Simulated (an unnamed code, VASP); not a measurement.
# Cross-check of HC2 (H-CC-H chair under graphene, AB) between VASP and the unnamed code

Wanted: the spread between two codes on one cell, functional and k mesh. Of the first pair: The structure shown is the start of the unnamed-code relaxation below; VASP solves that cell, so the two are compared at the walk's first step.

Main program and level: unnamed code; plane waves, with VASP 6.6.1 beside it; PBE with D3(BJ).

### 1. The starting structure

The cell holds 6 atoms: 2 H and 4 C. Cell: a = 2.487 Å, b = 2.487 Å, c = 34.743 Å, α = 90.0°, β = 90.0°, γ = 120.0°. Vacuum lies along c. The height across the vacuum is the one that the program set for its solve, not the one typed.

As a file:

```cif
data_structure
_symmetry_space_group_name_H-M 'P 1'
_symmetry_Int_Tables_number 1
_cell_length_a 2.4875
_cell_length_b 2.4875
_cell_length_c 34.7433
_cell_angle_alpha 90.000
_cell_angle_beta 90.000
_cell_angle_gamma 120.000
_cell_volume 186.18
loop_
_atom_site_label
_atom_site_type_symbol
_atom_site_fract_x
_atom_site_fract_y
_atom_site_fract_z
_atom_site_occupancy
H1 H 0.66667 0.33333 0.25904 1
H2 H 0.33333 0.66667 0.33522 1
C3 C 0.66667 0.33333 0.28984 1
C4 C 0.33333 0.66667 0.30442 1
C5 C 0.00000 0.00000 0.41653 1
C6 C 0.66667 0.33333 0.41653 1
```

### 2. The unnamed code: relaxation, PBE with D3(BJ)

The unnamed code runs on its default PAW (the set named soft_2) files.

The two programs are compared at the cell with which this relaxation starts, whose forces are those of its first step.

input.yaml

```yaml
crystal:
  lattice:
    - [2.4875, 0.0, 0.0]
    - [-1.24375, 2.1542381919, 0.0]
    - [0.0, 0.0, 23.4716666667]
  atoms:
    - { symbol: H, position: [0.6666666667, 0.3333333333, 0.3834410282] }
    - { symbol: C, position: [0.6666666667, 0.3333333333, 0.429027906] }
    - { symbol: C, position: [0.3333333333, 0.6666666667, 0.4506142157] }
    - { symbol: H, position: [0.3333333333, 0.6666666667, 0.4962010935] }
    - { symbol: C, position: [0.0, 0.0, 0.6165589718] }
    - { symbol: C, position: [0.6666666667, 0.3333333333, 0.6165589718] }
  periodic: [true, true, false]
kpoints:
  mp_grid: { grid: [18, 18, 1] }
hamiltonian:
  xc: pbe
  dispersion: d3bj
scf:
  occupations: { method: fermi_dirac, width: 0.05 }
  convergence: { dr2_threshold: 1.0e-09 }
relax:
  f_tol: 0.004
  max_steps: 90
  cell: {}
output:
  write_potential: true
  write_density: true
  volumetric_format: npy
```

On the command line:

```bash
dft run input.yaml --threads 2 --pin off --max-ram 3072MiB --backend cpu --events-out ev --progress --plain --runs-dir out
```

Numbers of over 12 decimals in the logs are rounded to 6 here.

Output:

```text
Warning: crystal.periodic: the lattice vector that does not repeat stood 0.000° off the slab's normal, 23.472 Å along it as the deck builds it. The run solves the slab on a vector along the normal, 34.743 Å long, with every atom where it was (on the deck's vector they left 18.00 Å outside them, and the widest stretch free of ions among them is 2.83 Å). A fractional position that the run reports is one of the run's ce [...]
Warning: relax.cell: scf.convergence.dr2_threshold = 1e-9 eV is looser than the 2.50655391335e-10 eV advised for a relaxation that steers and ends on the stress (1e-10 eV for each atom of the cell: 6, times the square of relax.cell.stress_2d_tol = 0.05 N/m over 15.5 Å (the atoms' height at the walk's start and 5 Å past either face), 3.232e-2 GPa, over a crystal's default 0.05). What an SCF threshold leaves in a stress goes as its square root, and in the free energy as the threshold itself, and one threshold admits the most on a small cell: [figures from the program's tests cut] Set scf.convergence.dr2_threshold to 2.50655391335e-10 eV or tighter. [rest of the remark cut]
crystal.periodic: the lattice vector that does not repeat stood 0.000° off the slab's normal, 23.472 Å along it as the deck builds it. The run solves the slab on a vector along the normal, 34.743 Å long, with every atom where it was (on the deck's vector they left 18.00 Å outside them, and the widest stretch free of ions among them is 2.83 Å). A fractional position that the run reports is one of the run's cell, which [...]
Engine: dft, aarch64-unknown-linux-gnu
Pseudopotentials: kind: paw
Pseudopotential: H, paw, valence charge 1, recommended cutoff 420 eV (normal), H.paw
Pseudopotential: C, paw, valence charge 4, recommended cutoff 420 eV (normal), C.paw
Functional definition: PBE
  parameter kappa = 0.804
  parameter beta = 0.066725
  exchange = pbe_x(kappa = kappa, mu = beta*pi^2/3)
  correlation = pbe_c(beta = beta)
Crystal: 6 atoms, lattice volume = 186.178 Å³
[...]
SCF iter   2: F=—  HF=-1036.399397 eV  |F-HF|=—  |Δ(HF+E_count)|=   4.97e-6  Δρ=6.56e-5  dr2=2.58e-5  ethr=1.03e-7  ⟨swp⟩=2.9  Hψ=1117  notcnv=0
SCF iter   3: F=—  HF=-1036.399391 eV  |F-HF|=—  |Δ(HF+E_count)|=   5.78e-6  Δρ=1.96e-5  dr2=4.62e-6  ethr=1.03e-7  ⟨swp⟩=3.0  Hψ=1040  notcnv=0
SCF iter   4: F=—  HF=-1036.399391 eV  |F-HF|=—  |Δ(HF+E_count)|=   6.30e-8  Δρ=7.16e-6  dr2=3.89e-7  ethr=2.56e-8  ⟨swp⟩=2.3  Hψ=782  notcnv=0
SCF iter   5: F=—  HF=-1036.399384 eV  |F-HF|=—  |Δ(HF+E_count)|=   7.23e-6  Δρ=1.58e-6  dr2=1.36e-8  ethr=2.16e-9  ⟨swp⟩=2.7  Hψ=924  notcnv=0
SCF iter   6: F=-1036.399384 eV  HF=-1036.399384 eV  |F-HF|=4.31e-10  |Δ(HF+E_count)|=   1.72e-8  Δρ=3.13e-7  dr2=1.99e-10  ethr=5.56e-12  ⟨swp⟩=8.8  Hψ=4100  notcnv=0
SCF 5 converged in 6 iterations: F = -1036.399384 eV  dr2 = 1.99e-10
relax step   5: F+E_penalty+E_count = -1036.39938376 eV  Δ(F+E_penalty+E_count) = -1.351e-5 eV  max|allowed force component| = 1.078e-3 eV/Å  Δτ_max = 0.0011 Å  P = -0.009 N/m  Ω = 186.920 Å³  energy of the carried Pulay correction = -6.313e-4 eV  fix = [c, alpha, beta]  reactions: c -0.000 N/m  (6 SCF iters, accepted)
Initial wavefunctions: pseudopotential atomic-orbital guess (no wavefunctions were taken with the density)
iter 1 solved again at ethr=3.04e-7 eV; its pass at ethr=3.10e-3 eV (dr2=5.48e-5 eV) is discarded
SCF iter   1: F=—  HF=-1036.399790 eV  |F-HF|=—  |Δ(HF+E_count)|=         —  Δρ=3.31e-5  dr2=9.37e-8  ethr=3.04e-7  ⟨swp⟩=5.1  Hψ=7413  notcnv=0
preconditioner: auto → LDOS  [insulator: Δε(μ)=0.852 eV  Ē_g=15.068 eV  σ=0.050 eV  W_gap=0.57  n_scr=20 (ndim 8)  ℏωp=11.5 eV  f_vac=0.750  D(μ)=0.15/eV (n_scr^D=4)  ε∞_Penn≈1.6  β→1.0]
SCF iter   2: F=—  HF=-1036.400069 eV  |F-HF|=—  |Δ(HF+E_count)|=   2.79e-4  Δρ=2.38e-6  dr2=1.49e-8  ethr=5.20e-10  ⟨swp⟩=4.1  Hψ=1595  notcnv=0  defer=3
SCF iter   3: F=—  HF=-1036.400069 eV  |F-HF|=—  |Δ(HF+E_count)|=   3.52e-7  Δρ=1.39e-6  dr2=8.32e-9  ethr=8.30e-11  ⟨swp⟩=2.6  Hψ=996  notcnv=0  defer=3
SCF iter   4: F=—  HF=-1036.400069 eV  |F-HF|=—  |Δ(HF+E_count)|=   3.63e-7  Δρ=4.75e-7  dr2=1.87e-9  ethr=4.62e-11  ⟨swp⟩=2.5  Hψ=838  notcnv=0  defer=3
iter 5 met the thresholds in force, and the SCF goes on: an eigenvalue changes by 4.83 meV, over its tolerance of 1.05 meV (output.eigenvalues, Limitations)
SCF iter   5: F=-1036.400069 eV  HF=-1036.400069 eV  |F-HF|=1.88e-8  |Δ(HF+E_count)|=   1.37e-8  Δρ=1.11e-7  dr2=6.62e-11  ethr=5.56e-12  ⟨swp⟩=15.8  Hψ=4481  notcnv=0
SCF iter   6: F=-1036.400069 eV  HF=-1036.400069 eV  |F-HF|=4.39e-11  |Δ(HF+E_count)|=   1.88e-8  Δρ=3.14e-8  dr2=3.64e-12  ethr=1.00e-12  ⟨swp⟩=8.2  Hψ=3375  notcnv=0
SCF 6 converged in 6 iterations: F = -1036.400069 eV  dr2 = 3.64e-12
relax step   6: F+E_penalty+E_count = -1036.40006946 eV  Δ(F+E_penalty+E_count) = -6.857e-4 eV  max|allowed force component| = 1.404e-3 eV/Å  Δτ_max = 0.0000 Å  P = +0.001 N/m  Ω = 186.920 Å³  fix = [c, alpha, beta]  reactions: c +0.000 N/m  stress off target by 7.99e-4 N/m on what of the cell is left free  SCF on the basis re-selected at this cell (its energy is not comparable with the rows above)  (6 SCF iters)
basis re-selected at this cell: Δ(F+E_penalty+E_count) = -6.857e-4 eV, ΔP = +0.010 N/m vs the last step (what re-selecting the basis moved, of the pressure what is left beyond the Pulay correction that the steps carried, after the strain that the cell walked since its last selection, with what the two solves' SCF thresholds leave and, on support functions, any second-order correction that the steps lacked; it is no m [...]
WARN: The output density's exchange-correlation potential varies sharply where the density is thin. Do not read a vacuum level from v_tot or v_xc, or from such a field of the output density. On a cell that repeats whose density bears no net charge and no dipole along the vacuum's axis use v_es (v_loc + v_h of the components); under efield.dipole_correction with no amplitude use v_es + v_field, which holds any externa [...]
SCF converged after 6 iterations
an eigenvalue changed by more than its tolerance at an iteration that met the thresholds in force, so the SCF went on 1 time: the last check found none over its tolerance
Free energy (F): -1036.400069 eV
Harris-Foulkes:  -1036.400069 eV  (|F-HF|=4.39e-11)
Internal energy: -1036.398903 eV  (E = F + TS)
E sigma→0 (E₀):  -1036.399486 eV
Entropy (-TS):   -0.001166 eV (-0.194 meV/atom)
Fermi energy:    -4.403371 eV
--- Per-component energies (eV) ---
  E_band       = -224.637658
  E_kinetic    = 393.856651
  E_local      = -34892.828954  (includes V_loc(G=0)·N_el)
  E_nonlocal   = 111.557280
  E_hartree    = 17227.017928
  E_xc         = -211.322557
  E_vxc        = -262.771918  (∫ρ·V_xc dr)
  E_paw        = -398.385287  (= ΣΔE_a)
  E_vpaw       = -28.483982  (= ΣTr[D̂ρ^β])
  E_aug_tail   = -0.002703  (compensation charges beyond the density's cutoff)
  E_ewald      = 16734.258262
  E_disp       = -0.549523  (pairwise vdW)
  E_smearing   = -0.001166  (= −TS)
  E_closure    = -0.000000  (closes the sum)
  Σ components = -1036.400069   (vs F -1036.400069, Δ=0.00e0)
--- Forces (eV/Å), atoms counted from 1 ---
  atom   1  H     -0.00000000     0.00000000     0.00043073
  atom   2  C      0.00000000    -0.00000000    -0.00112013
  atom   3  C     -0.00000000     0.00000000     0.00140427
  atom   4  H      0.00000000    -0.00000000    -0.00068454
  atom   5  C      0.00000000    -0.00000000     0.00006443
  atom   6  C     -0.00000000     0.00000000    -0.00009540
  max |Σ_I F_I| component: 6.34e-7 eV/Å
--- 2D stress c σ (N/m, compression-positive) ---
        0.000799      -0.000000       0.000000
       -0.000000       0.000799      -0.000000
        0.000000      -0.000000       0.000000
  P = ½ c Tr σ = 0.0008 N/m
--- Band table (eV; the first three rows and the last of 37) ---
  k-point 0: bands = ["-23.6731", "-22.4910", "-14.6546", "-11.8346", "-7.6359", "-7.4590", "-7.4590", "-4.4944", "-4.4944", "-1.1047", "-0.5824", "0.2879", "0.4408", "1.0843", "1.6196"]
  k-point 1: bands = ["-23.6016", "-22.4160", "-14.5841", "-11.7501", "-7.7544", "-7.6107", "-7.6000", "-4.8634", "-4.6528", "-1.0088", "-0.4911", "0.3858", "0.5388", "1.1730", "1.7143"]
  k-point 2: bands = ["-23.3874", "-22.1913", "-14.3751", "-11.4975", "-8.5625", "-8.0132", "-7.5023", "-5.8319", "-5.0692", "-0.7256", "-0.2200", "0.6771", "0.8317", "1.4278", "1.9939"]
  k-point 36: bands = ["-16.9127", "-16.9127", "-15.5509", "-15.5423", "-14.7392", "-12.1718", "-8.7748", "-8.7470", "-4.4208", "-4.4182", "3.4410", "4.8770", "5.6360", "7.0070", "7.5992"]
  the weakly bound empty levels are not read free of the cell's end (no_gap_told)
--- Relaxed structure (5 steps of the walk, 5 accepted, 1 SCFs on fresh bases) ---
  F+E_penalty+E_count = -1036.40006946 eV   max|allowed force component| = 1.404e-3 eV/Å   (the final SCF, on the basis selected at the relaxed cell)
  cell:  # Å, volume = 186.9196 Å³
    - [2.492449, 0, 0]
    - [-1.246225, 2.158524, 0]
    - [0, 0, 34.743333]
  atoms:
    - { symbol: H, position: [0.666667, 0.333333, 0.259761] }
    - { symbol: C, position: [0.666667, 0.333333, 0.291683] }
    - { symbol: C, position: [0.333333, 0.666667, 0.305036] }
    - { symbol: H, position: [0.333333, 0.666667, 0.336908] }
    - { symbol: C, position: [-4.3901035772752976e-17, -8.780207154550595e-17, 0.414099] }
    - { symbol: C, position: [0.666667, 0.333333, 0.414100] }
```

The job ended after 75 s (2 threads of Arm Neoverse N1, shared host).

### 3. VASP: single point, PBE with D3(BJ), start cell, pair 1

The same cell, functional, mesh and smearing now go to VASP, with its own data sets.

Lines of VASP's logs that name or quote its potential files are left out.

INCAR

```
SYSTEM = HC2
PREC = Accurate
ENCUT = 520
EDIFF = 1E-06
NELM = 120
ISMEAR = -1
SIGMA = 0.05
LREAL = .FALSE.
ALGO = Normal
GGA = PE
IVDW = 12
NBANDS = 15
LORBIT = 11
LWAVE = .FALSE.
LCHARG = .FALSE.
ISIF = 2
LDIPOL = .TRUE.
IDIPOL = 3
DIPOL = 0.5 0.5 0.336
LVHAR = .TRUE.
LASPH = .TRUE.
GGA_COMPAT = .FALSE.
NELMDL = -8
KPAR = 2
```

POSCAR

```
HC2
1.0
    2.4875000000      0.0000000000      0.0000000000
   -1.2437500000      2.1542380000      0.0000000000
    0.0000000000      0.0000000000     34.7433330000
H C
2 4
Direct
    0.6666665893      0.3333331786      0.2590425046
    0.3333334107      0.6666668214      0.3352201989
    0.6666665893      0.3333331786      0.2898397802
    0.3333334107      0.6666668214      0.3044229234
    0.0000000000      0.0000000000      0.4165307629
    0.6666665893      0.3333331786      0.4165307629
```

KPOINTS

```
Automatic mesh
0
Gamma
18 18 1
0 0 0
```

The projector-augmented-wave data sets are H and C (PBE family, release 64).

On the command line:

```bash
mpirun -np 2 vasp_std
```

Output:

```text
[banner, memory and clock lines left out]
running    2 mpi-ranks, on    1 nodes
 distrk:  each k-point on    1 cores,    2 groups
 distr:  one band on    1 cores,    1 groups

 POSCAR found type information on POSCAR H C
 POSCAR found :  2 types and       6 ions
 LDA part: xc-table for (Slater+PW92), standard interpolation
 POSCAR, INCAR and KPOINTS ok, starting setup
 FFT: planning ... GRIDC
 FFT: planning ... GRID_SOFT
 FFT: planning ... GRID
 WAVECAR not read
 entering main loop
       N       E                     dE             d eps       ncg     rms          rms(c)
DAV:   1     0.137956509914E+03    0.13796E+03   -0.69402E+03  1182   0.887E+02
DAV:   2    -0.288710160093E+02   -0.16683E+03   -0.14574E+03  1699   0.195E+02
DAV:   3    -0.468455283961E+02   -0.17975E+02   -0.17898E+02  1390   0.795E+01
DAV:   4    -0.472279910146E+02   -0.38246E+00   -0.38118E+00  1590   0.145E+01
DAV:   5    -0.472375789605E+02   -0.95879E-02   -0.95792E-02  1534   0.216E+00
DAV:   6    -0.472379763842E+02   -0.39742E-03   -0.39738E-03  1757   0.424E-01
DAV:   7    -0.472379832934E+02   -0.69092E-05   -0.69084E-05  1557   0.445E-02
DAV:   8    -0.472379834857E+02   -0.19233E-06   -0.19214E-06  1467   0.731E-03    0.996E+00
DAV:   9    -0.447467217687E+02    0.24913E+01   -0.22438E+00  1516   0.958E+00    0.563E+00
DAV:  10    -0.439807320478E+02    0.76599E+00   -0.22225E+00  1600   0.959E+00    0.182E+00
DAV:  11    -0.439579320380E+02    0.22800E-01   -0.16520E-01  1565   0.259E+00    0.217E-01
DAV:  12    -0.439544871062E+02    0.34449E-02   -0.10909E-02  1537   0.703E-01    0.109E-01
DAV:  13    -0.439522281187E+02    0.22590E-02   -0.16816E-03  1502   0.258E-01    0.704E-02
DAV:  14    -0.439502689321E+02    0.19592E-02   -0.12611E-03  1551   0.217E-01    0.428E-02
[...]
DAV:  19    -0.439517684191E+02   -0.15924E-03   -0.42966E-06  1318   0.896E-03    0.246E-03
DAV:  20    -0.439519000254E+02   -0.13161E-03   -0.93726E-06  1333   0.110E-02    0.141E-03
DAV:  21    -0.439519406479E+02   -0.40623E-04   -0.28235E-06  1327   0.599E-03    0.692E-04
DAV:  22    -0.439519507538E+02   -0.10106E-04   -0.29455E-07  1179   0.213E-03    0.405E-04
DAV:  23    -0.439519569471E+02   -0.61933E-05   -0.17145E-07  1078   0.157E-03    0.263E-04
DAV:  24    -0.439519591952E+02   -0.22481E-05   -0.46949E-08  1073   0.813E-04    0.139E-04
DAV:  25    -0.439519604360E+02   -0.12408E-05   -0.24026E-08  1010   0.608E-04    0.112E-04
DAV:  26    -0.439519609359E+02   -0.49993E-06   -0.37006E-09  1122   0.330E-04
   1 F= -.44493190E+02 E0= -.44492514E+02  d E =-.135185E-02
```

[end of part 1 of 2]

[Lines on the potential files, build, host, timing and source positions are cut from VASP's logs without a mark.]

[Logs are printed without paths, hosts, clocks, repeated set-up lines and the standing remarks that a program may print on its own settings, such as how far it seeks lower states.]

[Hosts, paths, dates, database ids (printed as entryN), source tags and the programs' standing remarks are cut or masked in the printed files.]

[VASP runs that did not converge can be left out without a line of their own.]
